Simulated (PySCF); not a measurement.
Ga(F)2(Me)(OH2) (CH₅F₂GaO), SMILES O.[F][Ga]([CH3])[F] (of its parts, which are bonded in the computed structure), neutral, multiplicity 1.

Geometry: B3LYP-D3(BJ)/def2-SVP. The structure was generated by enumeration; whether it is a known compound was not checked.

The numbers are results of PBE/def2-TZVP (PySCF), not measurements.

Symmetry labels are those of the subgroup Cs that the program uses (full group Cs).

Problem. List the valence orbital energies around the gap with their symmetry. (Estimate from the structure and the level; the computed values follow.)

Solution. 
```json
[
 {"orbital": "HOMO−7", "symmetry": "A'", "energy (eV)": "-10.07"},
 {"orbital": "HOMO−6", "symmetry": "A'", "energy (eV)": "-9.60"},
 {"orbital": "HOMO−5", "symmetry": "A\"", "energy (eV)": "-9.18"},
 {"orbital": "HOMO−4", "symmetry": "A'", "energy (eV)": "-8.79"},
 {"orbital": "HOMO−3", "symmetry": "A\"", "energy (eV)": "-8.32"},
 {"orbital": "HOMO−2", "symmetry": "A'", "energy (eV)": "-8.27"},
 {"orbital": "HOMO−1", "symmetry": "A\"", "energy (eV)": "-8.10"},
 {"orbital": "HOMO", "symmetry": "A'", "energy (eV)": "-7.49"},
 {"orbital": "LUMO", "symmetry": "A'", "energy (eV)": "-1.12"},
 {"orbital": "LUMO+1", "symmetry": "A'", "energy (eV)": "-0.24"},
 {"orbital": "LUMO+2", "symmetry": "A'", "energy (eV)": "0.72"},
 {"orbital": "LUMO+3", "symmetry": "A\"", "energy (eV)": "1.05"}
]
```
